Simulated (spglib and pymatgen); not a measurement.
Space group Fm-3m (No. 225); a = 7.200 Å, b = 7.200 Å, c = 7.200 Å, α = 90.00°, β = 90.00°, γ = 90.00°

| atom | site | symmetry | x | y | z |
|---|---|---|---|---|---|
| Sm | 4a | m-3m | 0.0000 | 0.0000 | 0.0000 |
| Cd | 8c | -43m | 0.2500 | 0.2500 | 0.2500 |
| Cd | 4b | m-3m | 0.5000 | 0.5000 | 0.5000 |

### Question
Describe the stacking of atomic layers parallel to (211) and the surface mesh of an ideal cut.

### Answer
Surface mesh 5.091 Å × 12.471 Å, angle 90.0°, area 63.49 Å². The stacking repeats (up to a lateral shift) every 1.470 Å. Layers (atoms within 0.1 Å grouped), per mesh:

| layer | height (Å) | atoms | gap to next (Å) |
|---|---|---|---|
| 1 | 0.00 | Sm Cd3 | 1.47 |

Structure: Materials Project mp-867158, relaxed with DFT. By spglib and pymatgen, symprec 0.01 Å.
